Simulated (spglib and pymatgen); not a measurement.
```cif
data_Ba8Cl28Eu4
_chemical_formula_sum 'Ba8 Eu4 Cl28'
_space_group_name_H-M_alt 'P 1'
_space_group_IT_number 1
_cell_length_a 7.04580
_cell_length_b 15.76922
_cell_length_c 10.75191
_cell_angle_alpha 90.000
_cell_angle_beta 91.270
_cell_angle_gamma 90.000
loop_
_space_group_symop_operation_xyz
  'x, y, z'
loop_
_atom_site_label
_atom_site_type_symbol
_atom_site_fract_x
_atom_site_fract_y
_atom_site_fract_z
_atom_site_occupancy
Ba1 Ba 0.72910 0.22230 0.44820 1
Ba2 Ba 0.27090 0.77770 0.55180 1
Ba3 Ba 0.27090 0.72230 0.05180 1
Ba4 Ba 0.72910 0.27770 0.94820 1
Ba5 Ba 0.27240 0.06160 0.17240 1
Ba6 Ba 0.72760 0.93840 0.82760 1
Ba7 Ba 0.72760 0.56160 0.32760 1
Ba8 Ba 0.27240 0.43840 0.67240 1
Eu1 Eu 0.21450 0.37380 0.21540 1
Eu2 Eu 0.78550 0.62620 0.78460 1
Eu3 Eu 0.78550 0.87380 0.28460 1
Eu4 Eu 0.21450 0.12620 0.71540 1
Cl1 Cl 0.29110 0.14130 0.46420 1
Cl2 Cl 0.70890 0.85870 0.53580 1
Cl3 Cl 0.70890 0.64130 0.03580 1
Cl4 Cl 0.29110 0.35870 0.96420 1
Cl5 Cl 0.85830 0.06980 0.62350 1
Cl6 Cl 0.14170 0.93020 0.37650 1
Cl7 Cl 0.14170 0.56980 0.87650 1
Cl8 Cl 0.85830 0.43020 0.12350 1
Cl9 Cl 0.30410 0.95580 0.70940 1
Cl10 Cl 0.69590 0.04420 0.29060 1
Cl11 Cl 0.69590 0.45580 0.79060 1
Cl12 Cl 0.30410 0.54420 0.20940 1
Cl13 Cl 0.99750 0.39620 0.43010 1
Cl14 Cl 0.00250 0.60380 0.56990 1
Cl15 Cl 0.00250 0.89620 0.06990 1
Cl16 Cl 0.99750 0.10380 0.93010 1
Cl17 Cl 0.49240 0.24110 0.19360 1
Cl18 Cl 0.50760 0.75890 0.80640 1
Cl19 Cl 0.50760 0.74110 0.30640 1
Cl20 Cl 0.49240 0.25890 0.69360 1
Cl21 Cl 0.99640 0.22470 0.20410 1
Cl22 Cl 0.00360 0.77530 0.79590 1
Cl23 Cl 0.00360 0.72470 0.29590 1
Cl24 Cl 0.99640 0.27530 0.70410 1
Cl25 Cl 0.49150 0.39620 0.41750 1
Cl26 Cl 0.50850 0.60380 0.58250 1
Cl27 Cl 0.50850 0.89620 0.08250 1
Cl28 Cl 0.49150 0.10380 0.91750 1
```

**Question.** Determine the space group and list the independent atoms.

**Answer.** Monoclinic, point group 2/m, Pearson symbol mP40; the primitive cell holds 40 atoms. Sites, in one of the equivalent choices of origin:

Space group P2₁/c (No. 14); a = 7.0458 Å, b = 15.7692 Å, c = 10.7519 Å, α = 90.00°, β = 91.27°, γ = 90.00°

| atom | site | symmetry | x | y | z |
|---|---|---|---|---|---|
| Ba | 4e | 1 | 0.2709 | 0.7223 | 0.0518 |
| Ba | 4e | 1 | 0.2724 | 0.0616 | 0.1724 |
| Eu | 4e | 1 | 0.2145 | 0.3738 | 0.2154 |
| Cl | 4e | 1 | 0.2911 | 0.1413 | 0.4642 |
| Cl | 4e | 1 | 0.8583 | 0.4302 | 0.1235 |
| Cl | 4e | 1 | 0.6959 | 0.0442 | 0.2906 |
| Cl | 4e | 1 | 0.0025 | 0.8962 | 0.0699 |
| Cl | 4e | 1 | 0.4924 | 0.2411 | 0.1936 |
| Cl | 4e | 1 | 0.0036 | 0.7247 | 0.2959 |
| Cl | 4e | 1 | 0.4915 | 0.3962 | 0.4175 |

The structure is the DFT-relaxed one (GGA, GGA+U or r2SCAN) of Materials Project entry mp-29550. (spglib and pymatgen; tolerance 0.01 Å.)
